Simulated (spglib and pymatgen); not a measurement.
Simulated powder pattern, Fe Kα, λ = 1.93735 Å (kinematic, ideal powder, no thermal factors, no anomalous dispersion; the 14 strongest lines at most, above 1 %, up to 2θ = 90°):

| 2θ (°) | I/Imax (%) |
|---|---|
| 16.94 | 18 |
| 34.27 | 9.7 |
| 39.22 | 100 |
| 41.87 | 81 |
| 52.46 | 14 |
| 53.06 | 31 |
| 55.18 | 30 |
| 60.70 | 43 |
| 69.27 | 12 |
| 70.09 | 9.7 |
| 74.69 | 34 |
| 84.33 | 13 |
| 84.81 | 16 |
| 87.13 | 7.9 |

Task: To which candidate does the pattern belong?
(A) Ni3Sb4(OF)6, I-43m (No. 217), a = b = c = 8.2040 Å, α = β = γ = 90.00°
(B) Li2NiO2F, P-3m1 (No. 164), a = b = 2.9000 Å, c = 14.3078 Å, α = β = 90.00°, γ = 120.00°
(C) Sr2Cu(OF)2, I4/mmm (No. 139), a = b = 4.0060 Å, c = 12.9585 Å, α = β = γ = 90.00°
(D) Sr2NiO3F, I4mm (No. 107), a = b = 3.8344 Å, c = 13.1498 Å, α = β = γ = 90.00°

Result: D, Sr2NiO3F, I4mm (No. 107), a = b = 3.8344 Å, c = 13.1498 Å, α = β = γ = 90.00°

Other candidates: Ni3Sb4(OF)6, DFT-relaxed, Materials Project mp-1105117; Li2NiO2F, DFT-relaxed, Materials Project mp-758524; Sr2Cu(OF)2, DFT-relaxed, Materials Project mp-1025280.

The structure is the DFT-relaxed one (GGA, GGA+U or r2SCAN) of Materials Project entry mp-1218709. Analysis: spglib and pymatgen, 0.01 Å.
